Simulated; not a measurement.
A self-consistent single point of TiCo (P4mm, 2 atoms in the cell) with the unnamed code.

Level of theory: LDA (PW92), default PAW files made with PBE (plane waves; the unnamed code).

The change in words: lattice scaled by 0.98; basis.ecutrho_ratio: default → 3. Reference geometry:
```
TiCo
1.0
    2.98103     0.00000     0.00000
    0.00000     2.98103     0.00000
    0.00000     0.00000     2.98103
Ti Co
1 1
Direct
  0.00000   0.00000   0.01677
  0.50000   0.50000   0.50000
```

Reference input (self-consistent single point, DFT, LDA (PW92), plane waves, default PAW files made with PBE): basis.ecutwfc = 30.9 Ry; kpoints.mp_grid.grid = 11 11 11; hamiltonian.xc = lda; hamiltonian.pseudopotentials = {kind: paw} (the program's default PAW files); scf.occupations.method = fermi_dirac; scf.occupations.width = 0.0073 Ry. This run's input differs from it in these lines:

Input for the unnamed code:
```diff
@@ -2,5 +2,5 @@
   lattice:
-    - [2.98103000, 0.00000000, 0.00000000]
-    - [0.00000000, 2.98103000, 0.00000000]
-    - [0.00000000, 0.00000000, 2.98103000]
+    - [2.92140900, 0.00000000, 0.00000000]
+    - [0.00000000, 2.92140900, 0.00000000]
+    - [0.00000000, 0.00000000, 2.92140900]
   atoms:
@@ -10,2 +10,3 @@
   ecutwfc: 30.9 Ry
+  ecutrho_ratio: 3
 kpoints:
```

Output (repeated stretches shortened):

```
SCF iter   1: F=—  HF=-7514.000735 eV  |F-HF|=—  |Δ(HF+E_count)|=         —  Δρ=1.79e-2  dr2=3.83e-2  ethr=1.77e-3  ⟨swp⟩=3.7  Hψ=9099  notcnv=0
all-band conjugate gradients solve this SCF's bands
preconditioner: auto → none
SCF iter   2: F=—  HF=-7513.996571 eV  |F-HF|=—  |Δ(HF+E_count)|=   4.16e-3  Δρ=4.69e-3  dr2=1.58e-3  ethr=1.32e-4  ⟨swp⟩=2.0  Hψ=3749  notcnv=0
SCF iter   3: F=—  HF=-7513.996377 eV  |F-HF|=—  |Δ(HF+E_count)|=   1.94e-4  Δρ=1.21e-3  dr2=1.46e-4  ethr=5.45e-6  ⟨swp⟩=2.7  Hψ=4289  notcnv=0
SCF iter   4: F=—  HF=-7513.996363 eV  |F-HF|=—  |Δ(HF+E_count)|=   1.33e-5  Δρ=1.21e-4  dr2=1.57e-6  ethr=5.03e-7  ⟨swp⟩=1.0  Hψ=2398  notcnv=0
SCF iter   5: F=—  HF=-7513.996366 eV  |F-HF|=—  |Δ(HF+E_count)|=   2.73e-6  Δρ=5.21e-5  dr2=4.17e-7  ethr=5.40e-9  ⟨swp⟩=2.0  Hψ=4231  notcnv=0
SCF iter   6: F=-7513.996366 eV  HF=-7513.996366 eV  |F-HF|=9.88e-9  |Δ(HF+E_count)|=   6.36e-8  Δρ=8.66e-6  dr2=1.10e-8  ethr=3.45e-10  ⟨swp⟩=3.0  Hψ=9438  notcnv=0
SCF 1 converged in 6 iterations: F = -7513.996366 eV  dr2 = 1.10e-8
Free energy (F): -7513.996366 eV
Internal energy: -7513.912739 eV  (E = F + TS)
E sigma→0 (E₀):  -7513.954552 eV
Entropy (-TS):   -0.083627 eV (-41.814 meV/atom)
Fermi energy:    17.570358 eV
--- Forces (eV/Å), atoms counted from 1 ---
  atom   1  Ti     0.00000000     0.00000000    -0.22358314
  atom   2  Co    -0.00000000     0.00000000     0.22360438
--- Stress (GPa, compression-positive) ---
       -3.683970       0.000000       0.000000
        0.000000      -3.683970       0.000000
        0.000000       0.000000      -3.809231
  P = ⅓ Tr σ = -3.7257 GPa (-37.257 kbar)
  The stress holds the Pulay correction, which leaves out the density cutoff's part. Without it, at fixed plane waves, as pw.x and ABINIT print it …
settings of this run that can trade accuracy for cost: basis.ecutrho_ratio < 4. Do not mix this run's numbers with those of runs without the same settings …
```

The run converged in 6 iterations. Against the reference run the free energy falls by 44.9 meV/atom, the pressure goes from -14.10 to -3.73 GPa and the largest force goes from 0.166 to 0.224 eV/Å. The full log also holds: “WARN basis.ecutrho_ratio = 3 (ecutrho = 1261.2477525015438 eV) is below the records' recommended cutoff”.

The starting cell has typed, rounded lattice constants, without a prior relaxation at this level. Its lattice was rescaled by up to half a per cent. One atom was moved a little off its site on purpose. For this run, on top of that: lattice scaled by 0.98. Spin polarisation is off. The unnamed code's pressure includes its estimate of the finite-basis (Pulay) stress. The cutoff lies below the one recommended for these files.
